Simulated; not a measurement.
The multiplicity was assumed; other spin states weren't computed.

Cartesian coordinates (Å):
```xyz
28

Si     2.2307     0.0000     1.5773
Si     0.0000     2.2307     1.5773
Si    -2.2307     0.0000     1.5773
Si     0.0000    -2.2307     1.5773
Si     2.2307     0.0000    -1.5773
Si     0.0000     2.2307    -1.5773
Si    -2.2307     0.0000    -1.5773
Si     0.0000    -2.2307    -1.5773
O      1.3497     1.3496     1.9087
O      1.3497    -1.3497     1.9087
O      2.6993     0.0000     0.0000
O     -1.3496     1.3497     1.9087
O      0.0000     2.6993     0.0000
O     -1.3497    -1.3496     1.9087
O     -2.6993     0.0000     0.0000
O      0.0000    -2.6993     0.0000
O      1.3497     1.3496    -1.9087
O      1.3496    -1.3497    -1.9087
O     -1.3497     1.3497    -1.9087
O     -1.3497    -1.3496    -1.9087
F      3.5408     0.0000     2.5037
F      0.0000     3.5408     2.5037
F     -3.5408     0.0000     2.5037
F      0.0000    -3.5408     2.5037
F      3.5408     0.0000    -2.5037
F      0.0000     3.5408    -2.5037
F     -3.5408     0.0000    -2.5037
F      0.0000    -3.5408    -2.5037
```
Charge 0, spin multiplicity 1.

Q: Give the total energy, LUMO and HOMO–LUMO gap at the level PBE0-D3(BJ)/def2-SVP // PBE-D3(BJ)/def2-SVP.

A: 
```yaml
total_energy: -4014.4818 Ha
LUMO: -1.32 eV
HOMO–LUMO gap: 8.97 eV
```
